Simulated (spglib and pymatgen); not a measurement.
```
CELL_PARAMETERS angstrom
     -2.91060     2.91060     4.85424
      2.91060    -2.91060     4.85424
      2.91060     2.91060    -4.85424
ATOMIC_POSITIONS crystal
  Pr 0.50000 0.50000 0.00000
  Pr 0.25000 0.75000 0.50000
  Cu 0.37500 0.12500 0.25000
  Cu 0.87500 0.12500 0.25000
  Cu 0.87500 0.12500 0.75000
  Cu 0.87500 0.62500 0.75000
  O  0.84230 0.47848 0.92044
  O  0.22848 0.80804 0.13618
  O  0.55804 0.92186 0.07956
  O  0.67186 0.09230 0.86382
  O  0.90770 0.77152 0.57956
  O  0.52152 0.44196 0.36382
  O  0.19196 0.32814 0.42044
  O  0.07814 0.15770 0.63618
```

Task: Give it as an XYZ file.

Result: 
```xyz
14
Lattice="-2.9106 2.9106 4.8542 2.9106 -2.9106 4.8542 2.9106 2.9106 -4.8542" Properties=species:S:1:pos:R:3 pbc="T T T"
Pr     0.0000     0.0000     4.8542
Pr     2.9106     0.0000     2.4271
Cu     0.0000     1.4553     1.2136
Cu    -1.4553     2.9106     3.6407
Cu     0.0000     4.3659     1.2136
Cu     1.4553     2.9106     3.6407
O      1.6201     3.7380     1.9433
O      2.0832    -1.2905     4.3705
O      1.2905    -0.8274     6.7976
O      0.8274     4.2011    -0.4838
O      1.2905     2.0832     5.3380
O      0.8274     1.2905     2.9109
O      1.6201     0.8274     0.4838
O      2.0832     1.6201    -1.9433
```

Coordinates from mp-1101476 of the Materials Project (computed, not measured). (spglib and pymatgen; tolerance 0.01 Å.)
